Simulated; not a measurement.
A self-consistent single point of the (001) slab of Os3Pd (cut from a parent of space group no. 225; 8 atoms in the cell) with the unnamed code.

Computed with PBE (plane waves, PAW; the unnamed code).

The change in words: vacuum of 3 angstrom (first run: 10 Å). Reference geometry:
```yaml
crystal:
  lattice:
    - [4.64325, 0.00000, 0.00000]
    - [-4.64325, 4.64325, 0.00000]
    - [0.00000, 0.00000, 14.92500]
  atoms:
    - { symbol: Os, position: [0.99633, 0.49652, 0.66472] }
    - { symbol: Os, position: [0.49938, 0.99759, 0.55521] }
    - { symbol: Os, position: [0.50821, 0.50340, 0.55339] }
    - { symbol: Os, position: [0.98806, 0.99775, 0.44787] }
    - { symbol: Os, position: [0.50023, 0.50371, 0.33416] }
    - { symbol: Os, position: [0.49501, 0.99629, 0.33501] }
    - { symbol: Pd, position: [0.01102, 0.00593, 0.66486] }
    - { symbol: Pd, position: [0.00175, 0.49881, 0.44477] }
```

Reference input (self-consistent single point, DFT, PBE, plane waves, default PAW files): kpoints.mp_grid.grid = 6 4 1; hamiltonian.xc = pbe; hamiltonian.pseudopotentials = {kind: paw} (the program's default PAW files); scf.occupations.method = fermi_dirac; scf.occupations.width = 0.05 eV. This run's input differs from it in these lines:

Input for the unnamed code:
```diff
@@ -5,12 +5,12 @@
     - [-4.643255, 4.643255, 0.000000]
-    - [0.000000, 0.000000, 14.925000]
+    - [0.000000, 0.000000, 7.935727]
   atoms:
-    - { symbol: Os, position: [0.996335, 0.496525, 0.664721] }
-    - { symbol: Os, position: [0.499377, -0.002408, 0.555214] }
-    - { symbol: Os, position: [0.508207, 0.503401, 0.553388] }
-    - { symbol: Os, position: [-0.011937, -0.002254, 0.447874] }
-    - { symbol: Os, position: [0.500231, 0.503710, 0.334160] }
-    - { symbol: Os, position: [0.495014, -0.003709, 0.335013] }
-    - { symbol: Pd, position: [0.011018, 0.005927, 0.664862] }
-    - { symbol: Pd, position: [1.001754, 0.498809, 0.444767] }
+    - { symbol: Os, position: [0.996335, 0.496525, 0.810716] }
+    - { symbol: Os, position: [0.499377, 0.997592, 0.604763] }
+    - { symbol: Os, position: [0.508207, 0.503401, 0.601328] }
+    - { symbol: Os, position: [0.988063, 0.997746, 0.402884] }
+    - { symbol: Os, position: [0.500231, 0.503710, 0.189019] }
+    - { symbol: Os, position: [0.495014, 0.996291, 0.190623] }
+    - { symbol: Pd, position: [0.011018, 0.005927, 0.810981] }
+    - { symbol: Pd, position: [0.001754, 0.498809, 0.397041] }
 kpoints:
```

Log, with long lists cut:

```
SCF iter   1: F=—  HF=-82237.489838 eV  |F-HF|=—  |Δ(HF+E_count)|=         —  Δρ=1.46e-2  dr2=5.69e-1  ethr=1.77e-3  ⟨swp⟩=4.6  Hψ=3670  notcnv=0  defer=5
all-band conjugate gradients solve this SCF's bands
preconditioner: auto → Kerker (q_TF=auto, 2.613 Å⁻¹)
SCF iter   2: F=—  HF=-82237.448619 eV  |F-HF|=—  |Δ(HF+E_count)|=   4.12e-2  Δρ=6.24e-3  dr2=1.51e-1  ethr=4.31e-4  ⟨swp⟩=1.0  Hψ=1288  notcnv=0  defer=6
   [... lines left out ...]
SCF iter   6: F=—  HF=-82237.438308 eV  |F-HF|=—  |Δ(HF+E_count)|=   4.56e-4  Δρ=6.51e-5  dr2=8.90e-6  ethr=5.48e-8  ⟨swp⟩=1.8  Hψ=1319  notcnv=0  defer=7
SCF iter   7: F=—  HF=-82237.438308 eV  |F-HF|=—  |Δ(HF+E_count)|=   6.61e-8  Δρ=2.12e-5  dr2=9.88e-7  ethr=6.74e-9  ⟨swp⟩=2.9  Hψ=1979  notcnv=0  defer=7
SCF iter   8: F=—  HF=-82237.438308 eV  |F-HF|=—  |Δ(HF+E_count)|=   1.47e-8  Δρ=7.35e-6  dr2=1.03e-7  ethr=7.48e-10  ⟨swp⟩=2.1  Hψ=1416  notcnv=0  defer=7
SCF iter   9: F=-82237.438308 eV  HF=-82237.438308 eV  |F-HF|=9.98e-9  |Δ(HF+E_count)|=  7.13e-10  Δρ=2.86e-6  dr2=1.66e-8  ethr=7.58e-11  ⟨swp⟩=6.3  Hψ=3276  notcnv=0
SCF 1 converged in 9 iterations: F = -82237.438308 eV  dr2 = 1.66e-8
Free energy (F): -82237.438308 eV
Internal energy: -82237.286666 eV  (E = F + TS)
E sigma→0 (E₀):  -82237.362487 eV
Entropy (-TS):   -0.151642 eV (-18.955 meV/atom)
Fermi energy:    14.492435 eV
--- Forces (eV/Å), atoms counted from 1 ---
  atom   1  Os     0.02020369    -0.01088478    -1.95170009
  atom   2  Os     0.02911809    -0.09943363     0.53705628
  atom   3  Os     0.21225123     0.18410292     0.48856599
  atom   4  Os    -0.51743001    -0.06148475    -1.55832919
  atom   5  Os     0.10238593     0.09193695     1.66741854
  atom   6  Os     0.12504050    -0.01624574     1.65942012
  atom   7  Pd    -0.07634354    -0.01465122     0.24683421
  atom   8  Pd     0.10476878    -0.07334194    -1.08931575
--- Stress (GPa, compression-positive) ---
      -38.434588      -0.106937      -0.330295
       -0.106937     -38.374705      -0.150179
       -0.330295      -0.150179     -27.831213
  P = ⅓ Tr σ = -34.8802 GPa (-348.802 kbar)
  The stress holds the Pulay correction. Without it, at fixed plane waves, as pw.x and ABINIT print it: P = -34.9204 GPa
```

The run converged in 9 iterations. Against the reference run the free energy goes down by 212 meV/atom and the largest force goes from 4.532 to 1.952 eV/Å.

The starting cell was generated: these elements placed on a structure prototype, without a prior relaxation; it need not be a known phase or ordering of this composition. The slab is cut from that crystal, and its faces are unrelaxed. Its atoms were displaced at random. Spin polarisation is off. The two faces of this cut differ, and no dipole correction was used. Forces in this geometry exceed 1 eV/Å.
